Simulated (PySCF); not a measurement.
Gas-phase reaction: SiH3I + Cl2 = ICl + SiH3Cl

Energies from PySCF, thermal terms from the rigid-rotor harmonic-oscillator model, ideal gas at 1 bar. † marks an energy on the PBE0/def2-TZVP geometry and frequencies. CCSD(T) freezes the core. All species are closed-shell singlets. B3LYP is the form with VWN-RPA correlation. I: scalar-relativistic def2 core potential, no spin-orbit coupling. CCSD(T) isn't extrapolated to the basis-set limit; its ΔH°(298 K) is -105.0 kJ in def2-SVP and -105.6 kJ in def2-TZVPP. The harmonic model lacks anharmonicity and excited electronic states, which grow with temperature; levels with a mode under 35 cm⁻¹ are left out.

ΔH° and ΔS° at 298 K: B3LYP/def2-TZVP† -110 kJ, 4 J/K; BLYP/def2-TZVP† -108 kJ, 4 J/K; CCSD(T)/def2-SVP† -105 kJ, 4 J/K.

Task: With the heat capacities included, give log10 K (1 bar) at 600, 1000, 1200, 1600, 2000 K from B3LYP/def2-TZVP†, BLYP/def2-TZVP†, CCSD(T)/def2-SVP†.

Result: 
```
T (K)  B3LYP/def2-TZVP†  BLYP/def2-TZVP†  CCSD(T)/def2-SVP†
-----  ----------------  ---------------  -----------------
600                 9.7              9.6                9.3
1000                5.9              5.8                5.7
1200                4.9              4.9                4.8
1600                3.7              3.7                3.6
2000                3.0              3.0                2.9
```
